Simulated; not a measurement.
Worked example: self-consistent single point of Ni₃Al (P4mm, 4 atoms in the cell) in the unnamed code.

Method of the run: PBE, harder PAW files (source: dft) (plane waves; the unnamed code).

```
CELL_PARAMETERS angstrom
      3.58785     0.00000     0.00000
      0.00000     3.58785     0.00000
      0.00000     0.00000     3.58785
ATOMIC_POSITIONS crystal
  Al 0.00000 0.00000 0.01394
  Ni 0.00000 0.50000 0.50000
  Ni 0.50000 0.00000 0.50000
  Ni 0.50000 0.50000 0.00000
```
Moments meant for the start (each program seeds them in its own way; μB, in the order of the atoms Al Ni Ni Ni): 0.0 0.5 0.5 0.5.

Reference input (self-consistent single point, DFT, PBE, plane waves, PAW files): basis.ecutwfc = 420 eV; kpoints.mp_grid.grid = 7 7 7; hamiltonian.xc = pbe; hamiltonian.pseudopotentials = {kind: paw} (the program's default PAW files); magnetization.spin_polarized = true; scf.occupations.method = gaussian; scf.occupations.width = 0.1 eV. This run's input differs from it in these lines:

Input for the unnamed code:
```diff
@@ -11,3 +11,3 @@
 basis:
-  ecutwfc: 420.0
+  ecutwfc: 920.0
 kpoints:
@@ -16,3 +16,3 @@
   xc: pbe
-  pseudopotentials: { paw: { folder: ./paw }, kind: paw }
+  pseudopotentials: { kind: paw, source: dft }
 magnetization:
```

The program printed (abridged):

```
SCF iter   1: F=—  HF=-19951.461836 eV  |F-HF|=—  |Δ(HF+E_count)|=         —  Δρ=3.15e-2 (↑1.70e-2 ↓3.15e-2)  dr2=6.07e-1  dr2_m=1.31e-1  M=0.823 μB ∫|m|=0.932 μB  β_m=0.30  ethr=9.55e-4  ⟨swp⟩=1.2  Hψ=15412  notcnv=0
Mixer restart at iter 1: flushing history
all-band conjugate gradients solve this SCF's bands
preconditioner: auto → Kerker (q_TF=auto, 2.888 Å⁻¹)
spin=Collinear: Kerker preconditioning applied to the charge; magnetization (m = ρ↑ − ρ↓) channel mixes plain (no charge-response kernel on spin).
   [... lines left out ...]
SCF iter  11: F=—  HF=-19951.867507 eV  |F-HF|=—  |Δ(HF+E_count)|=   2.54e-8  Δρ=1.31e-6 (↑1.31e-6 ↓1.31e-6)  dr2=3.05e-9  dr2_m=2.52e-11  M=0.799 μB ∫|m|=1.001 μB  β_m=0.96  ethr=2.02e-10  ⟨swp⟩=2.0  Hψ=4355  notcnv=0  defer=152
SCF iter  12: F=-19951.867507 eV  HF=-19951.867507 eV  |F-HF|=3.97e-10  |Δ(HF+E_count)|=  4.73e-11  Δρ=5.55e-7 (↑3.89e-7 ↓5.55e-7)  dr2=4.61e-10  dr2_m=5.44e-12  M=0.799 μB ∫|m|=1.001 μB  ethr=4.70e-12  ⟨swp⟩=7.8  Hψ=10612  notcnv=0
SCF 1 converged in 12 iterations: F = -19951.867507 eV  dr2 = 4.61e-10
Magnetization: 0.7993 μB (32.8997 up, 32.1003 down)
Absolute magnetization: 1.0010 μB (∫|ρ↑−ρ↓|, with the PAW one-centre terms)
Spin contamination: 0.0135 ħ² per cell (⟨S²⟩ above its minimum at these occupations)
Per-site moments (μB) at R_I (Å): [(-0.016467426411302562, 1.0320285344250388), (0.296390519005861, 1.0320285344250388), (0.29639051900586094, 1.0320285344250388), (0.2964261439689929, 1.0465096392630637)]
Free energy (F): -19951.867507 eV
Internal energy: -19951.851060 eV  (E = F + TS)
E sigma→0 (E₀):  -19951.859284 eV
Entropy (-TS):   -0.016447 eV (-4.112 meV/atom)
Fermi energy:    16.474402 eV
--- Forces (eV/Å), atoms counted from 1 ---
  atom   1  Al    -0.00000000     0.00000000    -0.35460028
   [... lines left out ...]
  atom   4  Ni     0.00000000     0.00000000    -0.01309948
--- Stress (GPa, compression-positive) ---
       -3.035743       0.000000       0.000000
        0.000000      -3.035743       0.000000
        0.000000       0.000000      -3.029699
  P = ⅓ Tr σ = -3.0337 GPa (-30.337 kbar)
  The stress holds the Pulay correction. Without it, at fixed plane waves, as pw.x and ABINIT print it: P = -3.0405 GPa
```

The run converged in 12 iterations. Against the reference run the pressure moves little (-3.00 to -3.03 GPa), the largest force hardly changes (0.353 to 0.355 eV/Å) and the size of the net moment stays at 0.20 μB/atom.

The starting cell has typed, rounded lattice constants, without a prior relaxation at this level. Its lattice was rescaled by up to half a per cent. One atom was moved a little off its site on purpose. The magnetic order is the one reached from the typed start; others were not searched systematically. The unnamed code's pressure includes its estimate of the finite-basis (Pulay) stress.

Cost on one core of a shared machine: roughly 50 s.
